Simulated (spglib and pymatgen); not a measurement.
Simulated powder pattern, Cu Kα, λ = 1.54184 Å (kinematic, ideal powder, no thermal factors, no anomalous dispersion; the 14 strongest lines at most, above 1 %, up to 2θ = 90°):

```csv
2θ (°),I/Imax (%)
13.57,49
27.33,14
28.60,19
31.78,100
39.98,48
50.67,23
51.19,21
52.70,9.3
58.52,9.9
61.06,14
66.41,10
79.21,9.2
83.24,12
88.05,9.5
```

Which structure gives this pattern?
A) Ti(CrS2)2, C2/m (No. 12), a = 13.0230 Å, b = 3.4700 Å, c = 6.1493 Å, α = γ = 90.00°, β = 117.71°
B) TiTeS, P3m1 (No. 156), a = b = 3.6035 Å, c = 6.5256 Å, α = β = 90.00°, γ = 120.00°
C) NaTiS2, R-3m, hexagonal axes (No. 166), a = b = 3.5862 Å, c = 19.7289 Å, α = β = 90.00°, γ = 120.00°
D) Ti2NiS4, C2/m (No. 12), a = 12.7523 Å, b = 3.4106 Å, c = 5.8986 Å, α = γ = 90.00°, β = 117.44°

B, TiTeS, P3m1 (No. 156), a = b = 3.6035 Å, c = 6.5256 Å, α = β = 90.00°, γ = 120.00°

Other candidates: Ti2NiS4, DFT-relaxed, Materials Project mp-1025263; NaTiS2, DFT-relaxed, Materials Project mp-7942; Ti(CrS2)2, DFT-relaxed, Materials Project mp-1078058.

Coordinates from mp-1216680 of the Materials Project (computed, not measured). Analysis: spglib and pymatgen, 0.01 Å.
